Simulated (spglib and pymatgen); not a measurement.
Simulated powder pattern, Cu Kα, λ = 1.54184 Å (kinematic, ideal powder, no thermal factors, no anomalous dispersion; the 14 strongest lines at most, above 1 %, up to 2θ = 90°):

```tsv
2θ (°)	I/Imax (%)
34.48	36
40.67	100
42.57	32
49.56	1.8
61.77	13
65.98	30
72.71	25
83.02	5.7
86.81	11
88.07	10
```

Pick the candidate that matches the pattern.
A) ZrZn, Pm-3m (No. 221), a = b = c = 3.3233 Å, α = β = γ = 90.00°
B) ZrZn2, Fd-3m, origin choice 1 (No. 227), a = b = c = 7.3571 Å, α = β = γ = 90.00°
C) ZrGe2, Cmcm (No. 63), a = 3.8114 Å, b = 15.2274 Å, c = 3.7743 Å, α = β = γ = 90.00°
D) ZrO2, P4₂/nmc, origin choice 1 (No. 137), a = b = 3.6002 Å, c = 5.2252 Å, α = β = γ = 90.00°

B, ZrZn2, Fd-3m, origin choice 1 (No. 227), a = b = c = 7.3571 Å, α = β = γ = 90.00°

Other candidates: ZrO2, DFT-relaxed, Materials Project mp-2574; ZrZn, DFT-relaxed, Materials Project mp-570276; ZrGe2, DFT-relaxed, Materials Project mp-2430.

Coordinates from mp-1401 of the Materials Project (computed, not measured). By spglib and pymatgen, symprec 0.01 Å.
